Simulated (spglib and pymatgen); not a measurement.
```cif
data_Cs4S16Si4Tm4
_chemical_formula_sum 'Cs4 Tm4 Si4 S16'
_space_group_name_H-M_alt 'P212121'
_space_group_IT_number 19
_space_group_name_Hall 'P 2ac 2ab'
_cell_length_a 6.36108
_cell_length_b 6.71533
_cell_length_c 18.00700
_cell_angle_alpha 90.000
_cell_angle_beta 90.000
_cell_angle_gamma 90.000
loop_
_atom_site_label
_atom_site_type_symbol
_atom_site_symmetry_multiplicity
_atom_site_Wyckoff_symbol
_atom_site_fract_x
_atom_site_fract_y
_atom_site_fract_z
_atom_site_occupancy
Cs1 Cs 4 a 0.00243 0.50651 0.03251 1
Tm1 Tm 4 a 0.20785 0.02125 0.72873 1
Si1 Si 4 a 0.79160 0.01792 0.17066 1
S1 S 4 a 0.05622 0.01107 0.09965 1
S2 S 4 a 0.10044 0.58092 0.22002 1
S3 S 4 a 0.56647 0.24848 0.15016 1
S4 S 4 a 0.39755 0.25429 0.33979 1
```

Task: Which lines does a powder of this crystal give with Cu Kα radiation (λ = 1.54184 Å)?

Result: Simulated powder pattern, Cu Kα, λ = 1.54184 Å (kinematic, ideal powder, no thermal factors, no anomalous dispersion; the 30 strongest lines at most, above 1 %, up to 2θ = 90°):

```tsv
2θ (°)	I/Imax (%)	hkl
9.82	100	(002)
19.22	57	(110)
19.72	50	(004)
19.85	88	(111)
20.34	40	(103)
21.63	84	(112)
23.80	64	(014)
24.32	41	(113)
26.55	82	(020)
27.67	52	(114)
28.48	30	(105)
29.79	90	(202)
31.50	47	(115)
31.52	28	(211)
33.00	20	(106)
33.29	63	(024)
33.67	39	(123)
34.60	27	(213)
35.68	34	(116)
40.32	93	(222)
42.35	34	(018)
42.61	25	(108)
43.14	19	(131)+(033)
43.60	59	(216)
46.72	18	(127)
50.91	17	(128)+(232)
57.42	20	(325)
59.12	21	(236)
60.69	21	(2 1 10)
63.51	19	(242)
```

Structure: Materials Project mp-1194326, relaxed with DFT. Analysis: spglib and pymatgen, 0.01 Å.
